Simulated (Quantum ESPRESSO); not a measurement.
Field gradients of Ba₂LuNbO₆ from PBE PAW (JTH datasets; density from pw.x of a modified build of Quantum ESPRESSO, gradients reconstructed from it by a script). The input of pw.x:

```
&CONTROL
  calculation = 'scf'
  prefix = 'x'
  pseudo_dir = './pseudo'
  outdir = './out'
  tprnfor = .true.
/
&SYSTEM
  ibrav = 0
  nat = 10
  ntyp = 4
  ecutwfc = 45
  ecutrho = 180
  occupations = 'fixed'
  nbnd = 51
/
&ELECTRONS
  conv_thr = 1e-11
/
ATOMIC_SPECIES
Ba 137.327 Ba.GGA_PBE-JTH.UPF
Lu 174.967 Lu.GGA_PBE-JTH.UPF
Nb 92.906 Nb.GGA_PBE-JTH.UPF
O 15.999 O.GGA_PBE-JTH.UPF
CELL_PARAMETERS angstrom
    0.000000000000     4.201165000000     4.201165000000
    4.201165000000     0.000000000000     4.201165000000
    4.201165000000     4.201165000000     0.000000000000
ATOMIC_POSITIONS crystal
Ba     0.750000000000     0.750000000000     0.750000000000
Ba     0.250000000000     0.250000000000     0.250000000000
Lu     0.500000000000     0.500000000000     0.500000000000
Nb     0.000000000000     0.000000000000     0.000000000000
O      0.754999415733     0.245000584267     0.754999415733
O      0.245000584267     0.754999415733     0.245000584267
O      0.754999415733     0.245000584267     0.245000584267
O      0.245000584267     0.754999415733     0.754999415733
O      0.754999415733     0.754999415733     0.245000584267
O      0.245000584267     0.245000584267     0.754999415733
K_POINTS automatic
5 5 5 0 0 0
```
The cell was made here from a computed Materials Project entry: O5 and its equivalents moved by 0.04 Å along (0.00, -1.00, 0.00), space group kept. The parent is Ba2LuNbO6 in Fm-3m; whether this form has been observed was not checked. Stability against distortions was not tested. The run has no spin polarisation.

Vzz is the sum of three terms, each taken along its main axis: the smooth valence density, the ions (nucleus and frozen core) with the augmentation charges of all other spheres, and the all-electron minus smooth density in the atom's own sphere. The split hangs on the datasets.  Cores are frozen. Against all-electron runs on small test molecules, this scheme's |Vzz| missed by −2 to +6 % on O.

```
site                         smooth valence density  ions and other spheres  own sphere  Vzz (a.u.)
---------------------------  ----------------------  ----------------------  ----------  ----------
O (atoms 5, 6, 7, 8, 9, 10)                  -0.568                   0.574           …           …
```

Q: What belongs in the gaps?

A: 
- O (atoms 5, 6, 7, 8, 9, 10), own sphere: -0.046
- O (atoms 5, 6, 7, 8, 9, 10), Vzz (a.u.): -0.041
